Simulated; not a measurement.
The gradient vanishes at this geometry of C4B2.

```xyz
6

B     -0.6855    -1.1763    -0.3293
C      0.6892    -1.1253     0.1667
C      1.0588     0.1884    -0.0770
C     -1.4694    -0.1894     0.3075
B     -0.4690     0.8476     0.0382
C      0.8758     1.4555    -0.1157
```
Charge 0, spin multiplicity 1.

Q: A frequency calculation with PBE0-D3(BJ)/def2-TZVP, restricted follows. What does it show?

A: Minimum. Modes (cm⁻¹): 227, 330, 386, 467, 541, 753, 864, 1038, 1191, 1255, 1423, 1765. The finite-difference Hessian keeps the D3 coordination weights fixed. Another start of this set ends 1.40 eV lower at this level (planar, 9 bonds (1 B with 3 neighbours, 1 B with 5 neighbours, 2 C with 2 neighbours, 2 C with 3 neighbours); C2v). The multiplicity was held at 1; other spin states were not compared, and one may lie lower.
